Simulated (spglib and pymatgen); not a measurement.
A powder of Ba2SrIrO6 is cubic.

Simulated powder pattern, Cu Kα, λ = 1.54184 Å (kinematic, ideal powder, no thermal factors, no anomalous dispersion; the 18 strongest lines at most, above 1 %, up to 2θ = 90°):

| 2θ (°) | I/Imax (%) |
|---|---|
| 17.71 | 12 |
| 20.48 | 1.3 |
| 29.12 | 100 |
| 34.29 | 4.8 |
| 41.65 | 29 |
| 45.59 | 1.5 |
| 51.63 | 41 |
| 55.01 | 2.6 |
| 60.37 | 18 |
| 63.45 | 2.4 |
| 68.41 | 19 |
| 76.02 | 6.0 |
| 78.80 | 1.4 |
| 83.39 | 22 |
| 86.11 | 1.2 |

Q: Index the lines and give the lattice centring and cell parameters.

A: With 1/d² = (h² + k² + l²)/a², the values of sin²θ stand in the ratios 3 : 4 : 8 : 11 : 16 : 19 : 24 : 27 : 32 : 35 : 40 : 48 : 51 : 56 : 59. Centring F, a = b = c = 8.673 Å, α = β = γ = 90.00°. Lines: 17.71° (111), 20.48° (200), 29.12° (220), 34.29° (311), 41.65° (400), 45.59° (331), 51.63° (422), 55.01° (511)+(333), 60.37° (440), 63.45° (531), 68.41° (620), 76.02° (444), 78.80° (551)+(711), 83.39° (642), 86.11° (553)+(731). The structure behind the pattern has space group Fm-3m (No. 225); the lines alone need not fix it.

Coordinates from mp-9115 of the Materials Project (computed, not measured). By spglib and pymatgen, symprec 0.01 Å.
